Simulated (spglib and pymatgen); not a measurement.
Space group P4/mmm (No. 123); a = b = 4.1464 Å, c = 8.2949 Å, α = β = γ = 90.00°

```tsv
atom	site	symmetry	x	y	z
Ba	1c	4/mmm	0.5000	0.5000	0.0000
Sr	1d	4/mmm	0.5000	0.5000	0.5000
Sn	2g	4mm	0.0000	0.0000	0.2528
O	1a	4/mmm	0.0000	0.0000	0.0000
O	1b	4/mmm	0.0000	0.0000	0.5000
O	4i	2mm.	0.0000	0.5000	0.2567
```

All Sr atoms are moved by 0.15 Å along [110], the rest is kept.

Question: What space group results, and how do the sites split?

Answer: Orthorhombic, point group mm2 (order 4, from 16), Pearson symbol oS20. (No energy is implied.) Sites in one of the equivalent settings:

Space group Amm2 (No. 38); a = 8.295 Å, b = 5.864 Å, c = 5.864 Å, α = 90.00°, β = 90.00°, γ = 90.00°

```tsv
atom	site	symmetry	x	y	z
Ba	2a	mm2	0.0000	0.0000	0.5000
Sr	2b	mm2	0.5000	0.5000	0.0256
Sn	4c	.m.	0.2528	0.0000	0.0000
O	2a	mm2	0.0000	0.0000	0.0000
O	2b	mm2	0.5000	0.5000	0.5000
O	8f	1	0.2567	0.2500	0.2500
```

Structure: Materials Project mp-1227742, relaxed with DFT. Analysis: spglib and pymatgen, 0.01 Å.
